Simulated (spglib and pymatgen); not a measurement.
PrAlPd in P-62m

```cif
data_Al3Pd3Pr3
_chemical_formula_sum 'Pr3 Al3 Pd3'
_space_group_name_H-M_alt 'P-62m'
_space_group_IT_number 189
_space_group_name_Hall 'P -6 -2'
_cell_length_a 7.26892
_cell_length_b 7.26892
_cell_length_c 4.22647
_cell_angle_alpha 90.000
_cell_angle_beta 90.000
_cell_angle_gamma 120.000
loop_
_atom_site_label
_atom_site_type_symbol
_atom_site_symmetry_multiplicity
_atom_site_Wyckoff_symbol
_atom_site_fract_x
_atom_site_fract_y
_atom_site_fract_z
_atom_site_occupancy
Pr1 Pr 3 g 0.41936 0.41936 0.50000 1
Al1 Al 3 f 0.00000 0.22567 0.00000 1
Pd1 Pd 2 c 0.33333 0.66667 0.00000 1
Pd2 Pd 1 b 0.00000 0.00000 0.50000 1
```

**Question.** What layers does a cut along (100) meet, and what is the surface unit cell?

**Answer.** Surface mesh 4.226 Å × 7.269 Å, angle 90.0°, area 30.72 Å². The stacking repeats (up to a lateral shift) every 6.295 Å. Layers (atoms within 0.1 Å grouped), per mesh:

| layer | height (Å) | atoms | gap to next (Å) |
|---|---|---|---|
| 1 | 0.00 | Al Pd Pr | 1.42 |
| 2 | 1.42 | Al | 0.68 |
| 3 | 2.10 | Pd | 0.54 |
| 4 | 2.64 | Pr | 1.02 |
| 5 | 3.66 | Pr | 0.54 |
| 6 | 4.20 | Pd | 0.68 |
| 7 | 4.87 | Al | 1.42 |

Structure: Materials Project mp-1080703, relaxed with DFT. Worked out with spglib and pymatgen to 0.01 Å.
